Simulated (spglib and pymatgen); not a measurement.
Space group P-3m1 (No. 164); a = b = 3.793 Å, c = 12.047 Å, α = β = 90.00°, γ = 120.00°

```tsv
atom	site	symmetry	x	y	z
Na	1b	-3m.	0.0000	0.0000	0.5000
Cu	2d	3m.	0.3333	0.6667	0.1482
Cu	2d	3m.	0.6667	0.3333	0.3121
S	2c	3m.	0.0000	0.0000	0.0871
S	2d	3m.	0.3333	0.6667	0.3415
```

All S atoms are moved by 0.15 Å along [010], the rest is kept.

Which space group has the crystal after this change?

Monoclinic, point group 2 (order 2, from 12), Pearson symbol mS18. Geometry alone; nothing is said of energy. Sites in one of the equivalent settings:

Space group C2 (No. 5); a = 6.569 Å, b = 3.793 Å, c = 12.047 Å, α = 90.00°, β = 90.00°, γ = 90.00°

```
atom  site  symmetry       x       y       z
----  ----  --------  ------  ------  ------
Na      2b         2  0.5000  0.5000  0.5000
Cu      4c         1  0.1667  0.5000  0.1482
Cu      4c         1  0.3333  0.0000  0.3121
S       4c         1  0.0000  0.0395  0.0871
S       4c         1  0.3333  0.0395  0.6585
```

Structure: Materials Project mp-29069, relaxed with DFT. Analysis: spglib and pymatgen, 0.01 Å.
